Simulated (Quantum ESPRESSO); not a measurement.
## Band energies of Ba2PCl at +1 % isotropic strain

```
Ba2PCl
1.0
    2.31612     1.33722     7.51973
   -2.31612     1.33722     7.51973
    0.00000    -2.67443     7.51973
P Cl Ba
1 1 2
Direct
  0.50000   0.50000   0.50000
  0.00000   0.00000   0.00000
  0.75884   0.75884   0.75884
  0.24116   0.24116   0.24116
```

norm-conserving PBEsol (Quantum ESPRESSO, 58 Ry, scalar-relativistic); path ΓLB1,BZΓX,QFP1Z,LP; energies in eV from the valence-band maximum.

```csv
k (1/Å),point,band 12,band 13,band 14,band 15,band 16,band 17,band 18,band 19
0.00,Γ,-4.05,-4.05,-0.76,-0.08,-0.08,1.87,2.77,2.77
0.23,,-4.09,-4.06,-0.70,-0.38,-0.08,2.30,2.55,3.11
0.45,,-4.19,-4.07,-0.68,-0.40,-0.07,2.15,2.74,3.69
0.68,,-4.11,-4.09,-0.86,-0.18,-0.06,1.98,2.75,3.90
0.80,L,-4.09,-4.09,-0.90,-0.15,-0.06,1.96,2.73,3.98
0.92,,-4.12,-4.10,-0.83,-0.15,-0.09,2.09,2.84,3.77
1.18,,-4.25,-4.11,-0.51,-0.33,-0.14,2.80,3.18,3.19
1.30,B1,-4.25,-4.11,-0.48,-0.41,-0.12,2.49,2.75,3.78
1.30,B,-4.25,-4.11,-0.48,-0.41,-0.12,2.49,2.75,3.78
1.52,,-4.15,-4.12,-0.58,-0.37,-0.11,2.17,2.17,3.74
1.73,,-4.20,-4.08,-0.55,-0.43,-0.11,2.02,2.24,3.14
1.94,,-4.12,-4.05,-0.94,-0.25,-0.16,2.17,2.65,3.14
2.15,Z,-4.04,-4.04,-1.15,-0.21,-0.21,2.31,3.02,3.29
2.43,,-4.05,-4.05,-0.86,-0.12,-0.12,2.02,2.85,2.85
2.57,Γ,-4.05,-4.05,-0.76,-0.08,-0.08,1.87,2.77,2.77
2.67,,-4.06,-4.05,-0.75,-0.17,-0.09,2.00,2.72,2.83
2.88,,-4.14,-4.07,-0.64,-0.51,-0.09,2.54,2.57,3.12
3.09,,-4.17,-4.11,-0.60,-0.44,-0.09,2.59,2.80,3.37
3.30,,-4.20,-4.13,-0.53,-0.30,-0.14,2.80,2.91,3.47
3.50,X,-4.26,-4.11,-0.45,-0.42,-0.12,2.49,3.09,3.30
3.50,Q,-4.26,-4.11,-0.45,-0.42,-0.12,2.49,3.09,3.30
3.61,,-4.20,-4.11,-0.56,-0.33,-0.10,1.98,3.20,3.55
3.82,,-4.13,-4.12,-0.68,-0.08,-0.06,1.24,3.47,4.08
3.93,F,-4.14,-4.11,-0.70,-0.07,0.00,1.13,3.50,4.21
3.93,P1,-4.13,-4.11,-0.73,-0.10,-0.01,1.24,3.43,4.02
4.11,,-4.17,-4.09,-0.65,-0.23,-0.02,1.34,3.11,3.46
4.29,,-4.21,-4.07,-0.66,-0.36,-0.08,1.73,2.85,3.04
4.48,,-4.10,-4.05,-0.99,-0.24,-0.17,2.17,2.77,3.23
4.66,Z,-4.04,-4.04,-1.15,-0.21,-0.21,2.31,3.02,3.29
4.66,L,-4.09,-4.09,-0.90,-0.15,-0.06,1.96,2.73,3.98
4.75,,-4.10,-4.09,-0.87,-0.15,-0.05,1.77,2.95,3.96
4.94,P,-4.13,-4.11,-0.73,-0.10,-0.01,1.24,3.43,4.02
```

The PBEsol gap is direct, 1.13 eV at F. Another valence extremum on the path lies within 0.02 eV, too close to call.

Geometry strained from the cell relaxed with PBEsol, atoms relaxed again.
